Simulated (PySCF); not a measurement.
Gas-phase reaction: 2 CH2CF2 + CH2FCF3 = 2 CH3 + 4 CF2

Method: PySCF energies plus ideal-gas RRHO corrections (1 bar). † marks an energy on the PBE0/def2-TZVP geometry and frequencies; other levels use their own. 6-31G* has spherical d functions here. Open shells (unrestricted): CH3 (multiplicity 2); the rest are closed-shell singlets. B3LYP is the form with VWN-RPA correlation. The harmonic model lacks anharmonicity and excited electronic states, which grow with temperature; levels with a mode under 35 cm⁻¹ are left out. Internal rotation in CH2FCF3 is treated as a harmonic vibration of one conformer, which makes the entropy rough.

```
level               ΔE electronic, kJ  ΔH°(298 K), kJ  ΔS°(298 K), J/K  ΔG°(2000 K), kJ
------------------  -----------------  --------------  ---------------  ---------------
B3LYP/6-31G*                     1197            1134              508              134
HF/def2-TZVP†                     968             906              507              -90
PBE/def2-SVP                     1269            1209              506              218
LDA/def2-TZVP†                   1432            1370              507              373
ωB97X-V/def2-TZVP†               1192            1130              507              133
```
ΔH° is lowest at HF/def2-TZVP† and highest at LDA/def2-TZVP†. No reference value is set beside these.
